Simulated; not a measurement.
Worked example: zone-centre phonon calculation of BN (P6_3mc, 4 atoms in the cell).

Method of the run: PBE, PAW files (plane waves).

```
CELL_PARAMETERS angstrom
      2.49546     0.00000     0.00000
     -1.24773     2.16113     0.00000
      0.00000     0.00000     4.13005
ATOMIC_POSITIONS crystal
  B  0.66667 0.33333 0.99972
  B  0.33333 0.66667 0.49972
  N  0.66667 0.33333 0.62528
  N  0.33333 0.66667 0.12528
```

Reference input (self-consistent single point, DFT, PBE, plane waves, PAW files): basis.ecutwfc = 420 eV; kpoints.mp_grid.grid = 12 12 7; hamiltonian.xc = pbe; hamiltonian.pseudopotentials = {kind: paw} (an earlier, softer set of the program's PAW files); scf.occupations.method = fixed. This run's input differs from it in these lines:

Input for the program:
```diff
@@ -12,3 +12,3 @@
 basis:
-  ecutwfc: 420.0
+  ecutwfc: 295.0
 kpoints:
@@ -20,6 +20,6 @@
   occupations: { method: fixed }
-output:
-  forces: true
-  eigenvalues: true
-  stress: true
+phonons:
+  method: dfpt
+  dielectric: true
+  rigid_motions: translations
```

Output, abridged:

```
SCF iter   1: F=—  HF=-1085.307818 eV  |F-HF|=—  |Δ(HF+E_count)|=         —  Δρ=1.56e-1  dr2=4.26e0  ethr=3.10e-3  ⟨swp⟩=4.0  Hψ=15139  notcnv=0  defer=270
all-band conjugate gradients solve this SCF's bands
preconditioner: auto → none
SCF iter   2: F=—  HF=-1083.989220 eV  |F-HF|=—  |Δ(HF+E_count)|=    1.32e0  Δρ=6.45e-2  dr2=4.90e-1  ethr=3.10e-3  ⟨swp⟩=2.1  Hψ=8729  notcnv=0  defer=224
SCF iter   3: F=—  HF=-1083.887305 eV  |F-HF|=—  |Δ(HF+E_count)|=   1.02e-1  Δρ=2.36e-2  dr2=6.97e-2  ethr=3.06e-3  ⟨swp⟩=2.8  Hψ=5931  notcnv=0  defer=521
   [... lines left out ...]
SCF iter   5: F=—  HF=-1083.880011 eV  |F-HF|=—  |Δ(HF+E_count)|=   1.64e-4  Δρ=2.49e-4  dr2=7.60e-6  ethr=3.79e-6  ⟨swp⟩=3.0  Hψ=5876  notcnv=0  defer=550
SCF iter   6: F=—  HF=-1083.880009 eV  |F-HF|=—  |Δ(HF+E_count)|=   1.81e-6  Δρ=1.51e-5  dr2=1.52e-8  ethr=4.75e-8  ⟨swp⟩=2.0  Hψ=5171  notcnv=0  defer=7
SCF iter   7: F=—  HF=-1083.880009 eV  |F-HF|=—  |Δ(HF+E_count)|=   1.71e-7  Δρ=2.81e-6  dr2=1.19e-9  ethr=9.49e-11  ⟨swp⟩=2.1  Hψ=5367  notcnv=0  defer=3
SCF iter   8: F=-1083.880009 eV  HF=-1083.880009 eV  |F-HF|=6.82e-12  |Δ(HF+E_count)|=  2.88e-10  Δρ=3.88e-7  dr2=2.09e-11  ethr=1.00e-12  ⟨swp⟩=7.1  Hψ=19468  notcnv=0
SCF 1 converged in 8 iterations: F = -1083.880009 eV  dr2 = 2.09e-11
DFPT response loops at Γ: preconditioner auto → none (the input reference at scf.mixing.eps_inf says where Resta's filter doesn't serve); β = 0.50 …
Free energy (F): -1083.880009 eV
Internal energy: -1083.880009 eV  (E = F + TS)
E sigma→0 (E₀):  -1083.880009 eV
Fermi energy:    12.328693 eV
--- Phonons (Γ-DFPT): 4 representative perturbations + reference, on 277 of 1008 k-points (Σ response iterations 12) ---
  k mesh reduced under 2 symmetry operations, with k and −k counted as one. Each operation leaves every solved perturbation unchanged …
  ASR residual: 1.912e-4 → 0.000e0 eV/Å²; symmetrization residual: 4.348e-5 eV/Å²
   [... lines left out ...]
  k-mesh period / interband length: 28.9 Å / 1.40 Å = 20.64 at k = (0.0000, 0.0000, 0.0000), direct gap 8.643 eV — 14 or more, which is no proof of convergence
   [... lines left out ...]
       1168.33      1             0.0000
       1361.94      1            24.8731
  optical modes at Γ + LO–TO along q̂ = [0.0000, 0.0000, 1.0000]:
      ω (cm⁻¹)  modes    IR ((D/Å)²/amu)
        477.62      2             0.0000
       1064.44      2             0.0000
       1066.04      1             0.0000
       1151.94      2            49.7462
       1168.33      1             0.0000
       1347.46      1            27.6328
```

The run converged in 8 iterations. 

Summary of the result:
```
Quantity                                                                                                                                       Result
----------------------------------------------------------------------------------------  -----------------------------------------------------------
Free energy E − TS (on the zero of these files)                                                                                         -1083.8800 eV
Top of the valence band (on the code's own zero)                                                                                             12.33 eV
Gap on the k-point mesh                                                                                                                       5.09 eV
Zone-centre frequencies (cm⁻¹; negative means imaginary)                                  0, 0, 0, 478, 478, 1064, 1064, 1066, 1117, 1152, 1152, 1168
ε∞ at this k-point mesh, which may be far from converged in small-gap cells (xx, yy, zz)                                             4.51, 4.51, 4.67
Born charges at this mesh (mean of the diagonal, e)                                                                  B 1.85, B 1.85, N -1.85, N -1.85
```

The starting cell comes from a database of computed structures (which also holds hypothetical and non-ambient phases and stackings), without a prior relaxation at this level. Its lattice was rescaled by a random factor within 2.5 % of one. The cutoff lies below the one recommended for these files. The frequencies listed for the zone centre hold no LO-TO term.
